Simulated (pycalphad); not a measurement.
Source of the numbers: pycalphad with the COST 507 light-alloy database (1999); pressure 1 atm. The database dates from 1999; later assessments differ in places, in temperatures and in the compounds included. Amounts are mole fractions of atoms. Diffusion is slow at the low end, where real alloys seldom reach equilibrium.

Question: Give the equilibrium state of Al-17.13Ta (wt.%) at 927 °C.

Answer: 
```
T = 1200.00 K, P = 101325 Pa, N = 1 mol of atoms
G = -61172 J/mol, H = 32217 J/mol, S = 77.82 J/(mol K)  (SER reference)
chemical potentials (J/mol): Al -58011, Ta -163701
phase             fraction      x(Al)      x(Ta)
LIQUID              0.8858     0.9985     0.0015
AL3M_D022           0.1142     0.7500     0.2500
```

Question: Give the equilibrium state of Al-17.13Ta (wt.%) at 227 °C.

Answer: fcc, fraction 0.880, with <0.01 Ta wt.%; AL3M_D022, fraction 0.120, with 69.1 Ta wt.%.

Database names, with the compositions (at.%) that they take in these runs: AL3M_D022: Al 75 Ta 25.
